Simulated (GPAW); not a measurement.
Consider zinc-blende (ZnSe)1-x(BeSe)x, x = 0.5.

```xyz
16
Lattice="0.0000 5.4035 5.4035 5.4035 0.0000 5.4035 5.4035 5.4035 0.0000" Properties=species:S:1:pos:R:3 pbc="T T T"
Be    0.0063    5.4013    5.4074
Se    1.3520    1.3456    1.2126
Be    2.7003    8.0886    5.4046
Se    4.1195    3.9802    1.2835
Zn    8.1087    5.4104    2.7214
Se    4.1248    1.4146    4.1191
Be    5.4121    2.7101    2.7093
Se    6.7594    3.9057    4.0656
Zn    0.0072    2.6984    2.7034
Se    1.3464    4.0451    4.1995
Zn    8.0849    5.3764    8.0747
Se    3.9580    6.8231    4.1213
Be    8.1021    8.0993    5.3990
Se    3.9677    3.9661    6.6692
Zn    5.4102    5.4073    5.4031
Se    6.7473    6.9056    6.7492
```

Absorber: atom 2, with 2 Be at 2.25 Å and 2 Zn at 2.42 Å (distorted tetrahedral). Method: GPAW, PBE, excited-electron core hole (neutral cell), 16-atom cell with 7.6 Å between holes, 4×4×4 k points, dipole transitions, Gaussian full width 2.33 eV up to 4 eV, rising linearly to 3.5 eV at 25 eV.

Where do the maxima of the Se K edge fall?

Main maxima up to 26 eV above the zero (height): 4.2 eV (1.54) and 14.0 eV (0.83). A K edge sees empty p states on the absorber. 

The Se K spectrum (energy from the bottom of the conduction band, which holds the excited electron; intensity scaled to a mean of 1 over the first 20 eV):

```tsv
E (eV)	isotropic	ε ∥ x	ε ∥ z
-2.00	0.00	0.00	0.00
-1.25	0.02	0.02	0.02
-0.50	0.09	0.08	0.11
0.25	0.30	0.28	0.35
1.00	0.65	0.61	0.73
1.75	1.00	0.95	1.09
2.50	1.24	1.21	1.29
3.25	1.42	1.43	1.40
4.00	1.53	1.57	1.48
4.75	1.50	1.54	1.44
5.50	1.42	1.45	1.36
6.25	1.41	1.43	1.36
7.00	1.39	1.41	1.35
7.75	1.29	1.31	1.27
8.50	1.16	1.18	1.14
9.25	1.03	1.04	1.01
10.00	0.89	0.89	0.88
10.75	0.79	0.78	0.79
11.50	0.76	0.75	0.77
12.25	0.78	0.78	0.80
13.00	0.81	0.81	0.84
13.75	0.83	0.81	0.85
14.50	0.82	0.81	0.85
15.25	0.82	0.81	0.83
16.00	0.81	0.81	0.81
16.75	0.81	0.81	0.81
17.50	0.82	0.81	0.81
18.25	0.82	0.81	0.82
19.00	0.81	0.80	0.81
19.75	0.79	0.79	0.79
20.50	0.76	0.77	0.76
21.25	0.76	0.77	0.75
22.00	0.78	0.78	0.77
22.75	0.80	0.81	0.80
23.50	0.82	0.82	0.82
24.25	0.82	0.82	0.82
25.00	0.81	0.81	0.82
25.75	0.81	0.80	0.82
26.50	0.83	0.82	0.85
27.25	0.86	0.85	0.89
```

The script folds with a Gaussian, whereas the core hole's own line is a Lorentzian, so the onset is too steep and the first peak too high.

Wall times in the study that this comes from, which may hold more runs than are used here (GPAW, PBE, BeZnSe2, 16 atoms, k-mesh 3×3×3, cutoff 400 eV), all on 4 MPI ranks of Arm Neoverse V2, shared host:

| run | spectrum's k-mesh | empty bands | core hole | wall time |
| --- | --- | --- | --- | --- |
| SCF | – | – | – | 44 s |
| core-level spectrum | 4×4×4 | 162 | XCH | 4.3 min |

[Banner, clock and machine lines of the logs are left out without a mark of their own.]

[Logs are printed without paths, hosts, clocks, repeated set-up lines and the standing remarks that a program may print on its own settings, such as how far it seeks lower states.]

[Hosts, paths, dates, database ids (printed as entryN), source tags and the programs' standing remarks are cut or masked in the printed files.]

[Lists of maxima count a maximum above −3 eV only where it reaches 4 % of the highest in the window and stands out from its surroundings by 2 % of it (1.5 % where it reaches 55 %); shoulders and weaker maxima are passed over, and of the rest the first, up to two pre-edge ones and the few strongest are named.]
